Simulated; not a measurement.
Output of an unnamed-code run (abridged):

```
basis.fft_grid_basis auto: the FFT boxes are laid along the combinations [[1, 0, -1], [0, 1, -1], [0, 0, 1]] of the cell's own vectors, 2.725, 2.725 and 4.527 …
Pseudopotentials: kind: paw
Pseudopotential: Cu, paw, valence charge 19
Pseudopotential: Pt, paw, valence charge 18
Crystal: 2 atoms, lattice volume = 27.287 Å³
Basis set: ecut = 420 eV, 537 PW (Γ), FFT grids on a1−a3, a2−a3, a3
Bands: 23, of which v1, the nominal top of the filled ones, is band 19 counted from 1 (18 counted from 0)
Symmetry: 1 space group operations
Space group: P1 (ITA 1), of the structure as read, at distance tolerance 3.0e-5 Å
k-points: 365 of 729 (time reversal used)
PAW frozen core: Cu, regenerated for the run's functional, and the local potential with it
PAW frozen core: Pt, regenerated for the run's functional, and the local potential with it
Initial density: superposition of atomic densities (chi_scale 0.1, normalization cell, long waves kept (reshape's long-wave potential 0.00 eV rms))
Initial wavefunctions: pseudopotential atomic-orbital guess
Eigensolver: davidson
Functional: x = slater, c = lda
SCF iter   1: F=—  HF=-18803.995088 eV  |F-HF|=—  |Δ(HF+E_count)|=         —  Δρ=1.40e-1  dr2=8.49e0  ethr=3.10e-3  ⟨swp⟩=4.3  Hψ=30498  notcnv=0
all-band conjugate gradients solve this SCF's bands
preconditioner: auto → Kerker (q_TF=auto, 2.870 Å⁻¹)
SCF iter   2: F=—  HF=-18802.409213 eV  |F-HF|=—  |Δ(HF+E_count)|=    1.59e0  Δρ=5.83e-2  dr2=8.13e-1  ethr=3.10e-3  ⟨swp⟩=2.1  Hψ=16706  notcnv=0  defer=168
preconditioner: auto → none
SCF iter   3: F=—  HF=-18802.269228 eV  |F-HF|=—  |Δ(HF+E_count)|=   1.40e-1  Δρ=1.59e-2  dr2=4.05e-2  ethr=2.20e-3  ⟨swp⟩=2.1  Hψ=14504  notcnv=0  defer=150
SCF iter   4: F=—  HF=-18802.265767 eV  |F-HF|=—  |Δ(HF+E_count)|=   3.46e-3  Δρ=1.10e-2  dr2=1.79e-2  ethr=1.10e-4  ⟨swp⟩=2.0  Hψ=16952  notcnv=0  defer=126
SCF iter   5: F=—  HF=-18802.266837 eV  |F-HF|=—  |Δ(HF+E_count)|=   1.07e-3  Δρ=4.73e-3  dr2=4.15e-3  ethr=4.83e-5  ⟨swp⟩=2.0  Hψ=11622  notcnv=0  defer=120
SCF iter   6: F=—  HF=-18802.266611 eV  |F-HF|=—  |Δ(HF+E_count)|=   2.26e-4  Δρ=1.17e-3  dr2=2.92e-4  ethr=1.12e-5  ⟨swp⟩=2.3  Hψ=11466  notcnv=0  defer=120
SCF iter   7: F=—  HF=-18802.266604 eV  |F-HF|=—  |Δ(HF+E_count)|=   7.05e-6  Δρ=8.13e-5  dr2=8.70e-7  ethr=7.90e-7  ⟨swp⟩=1.2  Hψ=8987  notcnv=0  defer=120
SCF iter   8: F=—  HF=-18802.266592 eV  |F-HF|=—  |Δ(HF+E_count)|=   1.26e-5  Δρ=2.91e-5  dr2=1.88e-7  ethr=2.70e-10  ⟨swp⟩=7.1  Hψ=36369  notcnv=0
SCF iter   9: F=-18802.266592 eV  HF=-18802.266592 eV  |F-HF|=3.04e-9  |Δ(HF+E_count)|=   2.38e-8  Δρ=3.54e-6  dr2=4.38e-9  ethr=2.70e-10  ⟨swp⟩=4.0  Hψ=27605  notcnv=0
SCF 1 converged in 9 iterations: F = -18802.266592 eV  dr2 = 4.38e-9
SCF converged after 9 iterations
Free energy (F): -18802.266592 eV
Harris-Foulkes:  -18802.266592 eV  (|F-HF|=3.04e-9)
Internal energy: -18802.262580 eV  (E = F + TS)
E sigma→0 (E₀):  -18802.264586 eV
Entropy (-TS):   -0.004012 eV (-2.006 meV/atom)
Fermi energy:    19.520145 eV
--- Per-component energies (eV) ---
  E_band       = -497.476838
  E_kinetic    = 858.994908
  E_local      = -6090.160719  (includes V_loc(G=0)·N_el)
  E_nonlocal   = 1106.865966
  E_hartree    = 2527.814132
  E_xc         = -299.825362
  E_vxc        = -360.283844  (∫ρ·V_xc dr)
  E_paw        = -10953.650367  (= ΣΔE_a)
  E_vpaw       = -1068.524297  (= ΣTr[D̂ρ^β])
  E_aug_tail   = 0.001965  (compensation charges beyond the density's cutoff)
  E_ewald      = -5953.216673
  E_core_change = 0.913569  (= ΣΔE_core)
  E_smearing   = -0.004012  (= −TS)
  E_closure    = 0.000000  (closes the sum)
  Σ components = -18802.266592   (vs F -18802.266592, Δ=0.00e0)
--- Forces (eV/Å), atoms counted from 1 ---
  atom   1  Cu    -0.04067518     0.00489056    -0.58038041
  atom   2  Pt     0.04067563    -0.00489058     0.58036679
  max |Σ_I F_I| component: 1.36e-5 eV/Å
--- Stress (GPa, compression-positive) ---
      -10.806787      -0.066075       0.104025
       -0.066075     -10.820697      -0.021844
        0.104025      -0.021844      -7.106335
  P = ⅓ Tr σ = -9.5779 GPa (-95.779 kbar)
  The stress holds the Pulay correction. Without it, at fixed plane waves, as pw.x and ABINIT print it: P = -9.6521 GPa
--- Band table (eV; the first three rows and the last of 365) ---
  k-point 0: bands = ["-91.8797", "-79.2034", "-49.7326", "-49.6702", "-49.6697", "-33.1083", "-33.1078", "-33.0871", "9.6553", "13.1454", "15.6465", "15.6472", "16.5689", "16.5707", "16.7886", "17.6376", "17.6426", "19.0431", "19.0474", "19.3076", [...]
  k-point 1: bands = ["-91.8792", "-79.2000", "-49.7320", "-49.6745", "-49.6711", "-33.1603", "-33.1209", "-33.0806", "10.0998", "13.4516", "15.4245", "15.9482", "16.3471", "16.6557", "16.8637", "17.4669", "17.6578", "17.6903", "18.9206", "21.1097", [...]
  k-point 2: bands = ["-91.8781", "-79.1916", "-49.7306", "-49.6862", "-49.6742", "-33.2915", "-33.1531", "-33.0640", "11.2915", "14.0656", "15.1733", "15.6117", "16.5874", "16.7493", "16.9569", "16.9808", "17.4747", "17.9370", "18.6050", "22.8127", [...]
  k-point 364: bands = ["-91.8759", "-79.1757", "-49.7278", "-49.7077", "-49.6800", "-33.5327", "-33.2134", "-33.0327", "12.8589", "13.9817", "15.5723", "15.9066", "16.4692", "16.8688", "17.0013", "17.7265", "17.9841", "19.6697", "19.7844", [...]
```

The structure:

```xyz
2
Lattice="1.3623 0.7865 4.2445 -1.3623 0.7865 4.2445 0.0000 -1.5730 4.2445" Properties=species:S:1:pos:R:3 pbc="T T T"
Cu     0.0092    -0.0011     0.0309
Pt    -0.0092     0.0011     6.3358
```

### Question
Write an input that gives this output.

### Answer
Other spellings and defaults could give the same log, and not every line can be read from it. The input that was run (DFT, LDA (PW92), plane waves, PAW files made with PBE):

Input for the unnamed code:
```yaml
# CuPt
crystal:
  lattice:
    - [1.36229500, 0.78652100, 4.24445300]
    - [-1.36229500, 0.78652100, 4.24445300]
    - [0.00000000, -1.57304300, 4.24445300]
  atoms:
    - { symbol: Cu, position: [0.00558300, -0.00117700, 0.00287400] }
    - { symbol: Pt, position: [0.49441700, 0.50117700, 0.49712600] }
basis:
  ecutwfc: 420.0
kpoints:
  mp_grid:
    grid: [9, 9, 9]
hamiltonian:
  xc: lda
  pseudopotentials:
    paw: { folder: ./paw }
    kind: paw
scf:
  occupations:
    method: gaussian
    width: 0.136
output:
  forces: true
  eigenvalues: true
  stress: true
```

The starting cell comes from a database of computed structures (which also holds hypothetical and non-ambient phases and stackings), without a prior relaxation at this level. Its atoms were displaced at random from the sites of space group no. 166. Spin-orbit coupling is off. Spin polarisation is off. With a pressure of about -10 GPa the cell is away from its equilibrium volume at this level. The unnamed code's pressure includes its estimate of the finite-basis (Pulay) stress.

The unnamed code is an electronic-structure program.
